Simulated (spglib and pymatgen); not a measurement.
Simulated powder pattern, Cu Kα1, λ = 1.54056 Å (kinematic, ideal powder, no thermal factors, no anomalous dispersion; the 14 strongest lines at most, above 1 %, up to 2θ = 90°):

| 2θ (°) | I/Imax (%) |
|---|---|
| 24.93 | 36 |
| 27.07 | 25 |
| 37.00 | 39 |
| 37.13 | 89 |
| 40.37 | 100 |
| 40.52 | 33 |
| 41.64 | 31 |
| 41.84 | 30 |
| 41.95 | 37 |
| 47.63 | 38 |
| 49.15 | 27 |
| 49.32 | 22 |
| 49.42 | 24 |
| 51.15 | 33 |

Problem. Pick the candidate that matches the pattern.
(A) Ti6Al16Rh7, Fm-3m (No. 225), a = b = c = 12.1271 Å, α = β = γ = 90.00°
(B) Ti8Al15Rh7, Imm2 (No. 44), a = 8.5786 Å, b = 8.6110 Å, c = 12.1462 Å, α = β = γ = 90.00°
(C) TiGeRh, Ima2 (No. 46), a = 7.1378 Å, b = 11.3767 Å, c = 6.6220 Å, α = β = γ = 90.00°
(D) TiGeIr, Ima2 (No. 46), a = 7.4515 Å, b = 11.0026 Å, c = 6.4479 Å, α = β = γ = 90.00°

Solution. C, TiGeRh, Ima2 (No. 46), a = 7.1378 Å, b = 11.3767 Å, c = 6.6220 Å, α = β = γ = 90.00°

Other candidates: TiGeIr, DFT-relaxed, Materials Project mp-1105606; Ti6Al16Rh7, DFT-relaxed, Materials Project mp-1194450; Ti8Al15Rh7, DFT-relaxed, Materials Project mp-1217136.

The structure is the DFT-relaxed one (GGA, GGA+U or r2SCAN) of Materials Project entry mp-1208205. Analysis: spglib and pymatgen, 0.01 Å.
